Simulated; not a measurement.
This singlet lies 0.26 eV below the relaxed triplet at the level frozen-core CCSD(T)/aug-cc-pVTZ // PBE-D3(BJ)/def2-SVPD.

Method: frozen-core CCSD(T)/aug-cc-pVTZ // PBE-D3(BJ)/def2-SVPD. The restricted HF reference is unstable towards unrestricted orbitals.

Input for the program:
```yaml
crystal:
  periodic: [false, false, false]
  atoms:
    - { symbol: B, position_ang: [1.071646, -0.290118, 0.580274] }
    - { symbol: C, position_ang: [-0.430229, 0.001925, 0.093606] }
    - { symbol: H, position_ang: [1.770886, 0.003931, -0.420344] }
    - { symbol: H, position_ang: [-0.646216, -0.606835, -0.827979] }
    - { symbol: H, position_ang: [-1.256117, -0.183358, 0.81231] }
    - { symbol: H, position_ang: [-0.509969, 1.074456, -0.237867] }
basis:
  gaussian: { orbitals: aug-cc-pVTZ }
correlation:
  method: ccsd_t
total_charge: -1
```

Output:

```
Functional definition: HF
1030 factors; integrals over basis functions are off by at most 8.5e-4 eV
mean field evaluation 1: about -1761.2900 eV, gradient 1.6e1 eV
mean field evaluation 2: about -1761.2901 eV, gradient 1.6e1 eV
mean field evaluation 4: about -1762.6702 eV, gradient 1.7e0 eV
mean field evaluation 8: about -1762.6999 eV, gradient 8.7e-3 eV
mean field evaluation 16: about -1762.6703 eV, gradient 1.7e0 eV
mean field evaluation 32: about -1759.1825 eV, gradient 8.4e-1 eV
mean field evaluation 64: about -1759.1967 eV, gradient 4.5e-3 eV
mean field -1762.69988370 eV, -64.7780259250 hartree, gradient 2.3e-6 eV, S^2 0.000000; 3 other end points of the search recorded, 0 dependent functions left out; unrestricted orbitals would lower it
2 core orbitals not correlated
reference -1762.69988370 eV, -64.7780259250 hartree; 6, 6 occupied and 176, 176 virtual orbitals, 1030 factors
second order -8.27800951 eV of doubles, -0.00000000 eV of singles
cycle   1  -8.78811143 eV  change   -5.1e-1 eV  update   7.6e-2
cycle   2  -9.04099686 eV  change   -2.5e-1 eV  update   3.0e-2
cycle   3  -9.11030927 eV  change   -6.9e-2 eV  update   1.9e-2
cycle   4  -9.11429256 eV  change   -4.0e-3 eV  update   8.4e-3
cycle   5  -9.11099419 eV  change    3.3e-3 eV  update   5.4e-3
cycle   6  -9.11115008 eV  change   -1.6e-4 eV  update   2.7e-3
cycle   7  -9.11162931 eV  change   -4.8e-4 eV  update   1.4e-3
cycle   8  -9.11169643 eV  change   -6.7e-5 eV  update   7.6e-4
cycle   9  -9.11179952 eV  change   -1.0e-4 eV  update   4.4e-4
cycle  10  -9.11169055 eV  change    1.1e-4 eV  update   2.1e-4
cycle  11  -9.11161684 eV  change    7.4e-5 eV  update   1.0e-4
cycle  12  -9.11161334 eV  change    3.5e-6 eV  update   5.3e-5
cycle  13  -9.11163496 eV  change   -2.2e-5 eV  update   2.7e-5
cycle  14  -9.11165272 eV  change   -1.8e-5 eV  update   1.5e-5
cycle  15  -9.11166112 eV  change   -8.4e-6 eV  update   7.6e-6
perturbative correction -0.38411221 eV, -0.0141158634 hartree
Total energy: -1772.19565703 eV, -65.1269891585 hartree
```

Cost: around 40 core-seconds (rough).
